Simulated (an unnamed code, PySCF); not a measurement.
Scan of H6 (cation, charge +1), lowest doublet found (which spin is the ground state isn't settled by this scan): linear chain of 6 equally spaced H atoms, symmetric stretch. Scanned: H-H spacing. Each profile is relative to its own lowest point.

| r / Å | A | B | C |
|---|---|---|---|
| 0.63 | 138.9 | 135.9 | 139.5 |
| 0.70 | 65.3 | 63.0 | 65.3 |
| 0.77 | 24.6 | 23.1 | 24.4 |
| 0.84 | 5.3 | 4.6 | 5.1 |
| 0.90 | 0.0 | 0.0 | 0.0 |
| 0.96 | 1.9 | 2.5 | 2.0 |
| 1.03 | 10.3 | 11.6 | 10.5 |
| 1.12 | 27.4 | 29.4 | 27.5 |
| 1.23 | 53.4 | 56.1 | 53.1 |
| 1.35 | 84.3 | 87.7 | 83.2 |
| 1.53 | 129.8 | 134.2 | 127.0 |
| 1.71 | 170.5 | 175.7 | 166.0 |
| 1.98 | 218.9 | 225.1 | 212.4 |
| 2.25 | — | 259.1 | — |
| 2.61 | — | 286.5 | — |

Energies in kcal/mol.

**Question.** Match the curves with the methods FIC NEVPT4(SD) on CASSCF(5,6)/cc-pVTZ, frozen core run with the unnamed code; unrestricted B3LYP/6-31G*, spherical d run with PySCF; unrestricted CAM-B3LYP/cc-pVTZ in the unnamed code.

**Answer.** A is UKS-CAM-B3LYP/cc-pVTZ; B is NEVPT4(SD)/cc-pVTZ; C is UKS-B3LYP/6-31G*.

Dashes: no converged value, or the column stops at the first point that the program doubted or that broke a chosen test of continuity, which isn't proof of a fault.

The unrestricted determinant behind UKS-CAM-B3LYP/cc-pVTZ is spin-contaminated on part of the scan (<S²> up to 2.7, against 0.75 for the pure state).
